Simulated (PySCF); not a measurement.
Gas-phase reaction: 2 GaBr3 + 2 H ⇌ 2 GaH + 3 Br2

Energies from PySCF, thermal terms from the rigid-rotor harmonic-oscillator model, ideal gas at 1 bar. † marks an energy on the PBE0/def2-TZVP geometry and frequencies; other levels use their own. CCSD(T) freezes the core. 6-31G* has spherical d functions here. Open shells (unrestricted): H (multiplicity 2); the rest are closed-shell singlets. B3LYP is the form with VWN-RPA correlation. Br, Ga: all electrons, no relativistic terms. GaH: computed as isolated molecules; such fragments, hydroxides, amides, oligomers or adducts are transient or little studied in the gas. CCSD(T) isn't extrapolated to the basis-set limit.

```csv
level,"ΔH°(298 K), kJ"
B3LYP/6-31G*,…
B3LYP/def2-TZVP†,624
CCSD(T)/def2-SVP†,…
HF/6-31G*,848
M06-2X/def2-TZVP†,773
PBE/def2-SVP,…
PBE0/def2-QZVP†,715
PBE0/def2-SVP†,764
ωB97X-V/def2-TZVP†,…
```

Question: What belongs in the gaps?

Answer: 
- B3LYP/6-31G*, ΔH°(298 K), kJ: 615
- CCSD(T)/def2-SVP†, ΔH°(298 K), kJ: 783
- PBE/def2-SVP, ΔH°(298 K), kJ: 695
- ωB97X-V/def2-TZVP†, ΔH°(298 K), kJ: 740
